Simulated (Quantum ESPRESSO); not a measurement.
Input and output of a self-consistent single point for CsI (P1, 2 atoms in the cell) (Quantum ESPRESSO).

Method: PBE, SSSP 1.1.2 efficiency (PBE) pseudopotentials (plane waves; Quantum ESPRESSO).

The change in words: atoms moved at random. Reference geometry:
```yaml
crystal:
  lattice:
    - [4.57000, 0.00000, 0.00000]
    - [0.00000, 4.57000, 0.00000]
    - [0.00000, 0.00000, 4.57000]
  atoms:
    - { symbol: Cs, position: [0.00000, 0.00000, 0.00000] }
    - { symbol: I, position: [0.50000, 0.50000, 0.50000] }
```

Reference input (self-consistent single point, DFT, PBE, plane waves, SSSP 1.1.2 efficiency (PBE) pseudopotentials): ecutwfc = 40 Ry; ecutrho = 320 Ry; occupations = smearing; smearing = fermi-dirac; degauss = 0.000734986 Ry; potentials = {Cs: Cs_pbe_v1.uspp.F.UPF, I: I.pbe-n-kjpaw_psl.0.2.UPF}; K_POINTS = automatic 4 4 4 0 0 0; conv_thr = 1e-09 Ry; mixing_beta = 0.3. This run's input differs from it in these lines:

```diff
@@ -27,4 +27,4 @@
 ATOMIC_POSITIONS {angstrom}
-Cs    0.0000000000    0.0000000000    0.0000000000
-I     2.2850000000    2.2850000000    2.2850000000
+Cs   -0.0090668800   -0.0021707500   -0.0184810800
+I     2.2940668800    2.2871707500    2.3034810800
 K_POINTS {automatic}
```

The program printed (abridged):

```
     Self-consistent Calculation

     iteration #  1     ecut=    40.00 Ry     beta= 0.30

     Threshold (ethr) on eigenvalues was too large:
     Diagonalizing with lowered threshold

     total energy              =    -442.20192758 Ry
     estimated scf accuracy    <       0.03076577 Ry

     iteration #  2     ecut=    40.00 Ry     beta= 0.30

     total energy              =    -442.20200322 Ry
     estimated scf accuracy    <       0.00673835 Ry

     iteration #  3     ecut=    40.00 Ry     beta= 0.30

     total energy              =    -442.20335524 Ry
     estimated scf accuracy    <       0.00076267 Ry

   [... 5 blocks of this kind left out ...]

     iteration #  9     ecut=    40.00 Ry     beta= 0.30

     total energy              =    -442.20345062 Ry
     estimated scf accuracy    <          2.4E-09 Ry

     iteration # 10     ecut=    40.00 Ry     beta= 0.30
     End of self-consistent calculation

     the Fermi energy is     3.9558 ev

!    total energy              =    -442.20345064 Ry
     estimated scf accuracy    <          2.7E-10 Ry
     smearing contrib. (-TS)   =       0.00000000 Ry
     internal energy E=F+TS    =    -442.20345064 Ry

     convergence has been achieved in  10 iterations

     Forces acting on atoms (cartesian axes, Ry/au):

     atom    1 type  1   force =     0.00053329    0.00012815    0.00108475
     atom    2 type  2   force =    -0.00053329   -0.00012815   -0.00108475

     Total force =     0.001719     Total SCF correction =     0.000003

          total   stress  (Ry/bohr**3)                   (kbar)     P=        7.05
   0.00004792   0.00000004   0.00000032            7.05        0.01        0.05
   0.00000004   0.00004796   0.00000008            0.01        7.06        0.01
   0.00000032   0.00000008   0.00004780            0.05        0.01        7.03

   JOB DONE.
```

The run converged in 10 iterations. Against the reference run the free energy stays essentially unchanged (within 1 meV/atom), the pressure stays at 0.70 GPa, the largest force goes from 0.000 to 0.031 eV/Å and the gap on the mesh stays at 3.879 eV. The full log also holds: “c_bands:  2 eigenvalues not converged”.

The starting cell has typed, rounded lattice constants, without a prior relaxation at this level. For this run, on top of that: atoms moved at random. Spin-orbit coupling is off.
